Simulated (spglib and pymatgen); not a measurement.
# La₂Cu₂SeSO₂ in P4mm

Space group P4mm (No. 99); a = 4.0360 Å, b = 4.0360 Å, c = 8.7133 Å, α = 90.00°, β = 90.00°, γ = 90.00°

```tsv
atom	site	symmetry	x	y	z
La	1b	4mm	0.5000	0.5000	0.8589
La	1a	4mm	0.0000	0.0000	0.1459
Cu	2c	2mm.	0.0000	0.5000	0.4916
Se	1a	4mm	0.0000	0.0000	0.6682
S	1b	4mm	0.5000	0.5000	0.3387
O	2c	2mm.	0.0000	0.5000	0.0026
```

**Question.** Describe the stacking of atomic layers parallel to (101) and the surface mesh of an ideal cut.

**Answer.** Surface mesh 4.036 Å × 9.603 Å, angle 90.0°, area 38.76 Å². The stacking repeats (up to a lateral shift) every 3.662 Å. Layers (atoms within 0.1 Å grouped), per mesh:

```
layer  height (Å)  atoms  gap to next (Å)
-----  ----------  -----  ---------------
1            0.00     La             0.51
2            0.51   Cu O             0.63
3            1.13     Se             0.62
4            1.76      S             0.58
5            2.34   Cu O             0.54
6            2.88     La             0.78
```

Structure: Materials Project mp-1223243, relaxed with DFT. Analysis: spglib and pymatgen, 0.01 Å.
